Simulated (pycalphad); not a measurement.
Phase fractions of Al-20.4Ta (at.%)

All values are pycalphad results on the COST 507 light-alloy database (1999) (1 atm), not direct measurements. These are 1990s assessments: newer ones move some temperatures and phases. Phase fractions are per mole of atoms. Kinetics are ignored, which matters at the lower temperatures.

| T (K) | LIQUID | AL3M_D022 | FCC_A1 |
|---|---|---|---|
| 1900 | 1.000 | - | - |
| 1800 | 0.306 | 0.694 | - |
| 1700 | 0.231 | 0.769 | - |
| 1600 | 0.206 | 0.794 | - |
| 1500 | 0.195 | 0.805 | - |
| 1400 | 0.190 | 0.810 | - |
| 1300 | 0.187 | 0.813 | - |
| 1200 | 0.185 | 0.815 | - |
| 1100 | 0.184 | 0.816 | - |
| 1000 | 0.184 | 0.816 | - |
| 900 | - | 0.815 | 0.185 |
| 800 | - | 0.816 | 0.184 |
| 700 | - | 0.816 | 0.184 |
| 600 | - | 0.816 | 0.184 |
| 500 | - | 0.816 | 0.184 |

Database names, with the compositions (at.%) that they take in these runs: AL3M_D022: Al 75 Ta 25. FCC_A1 is fcc.
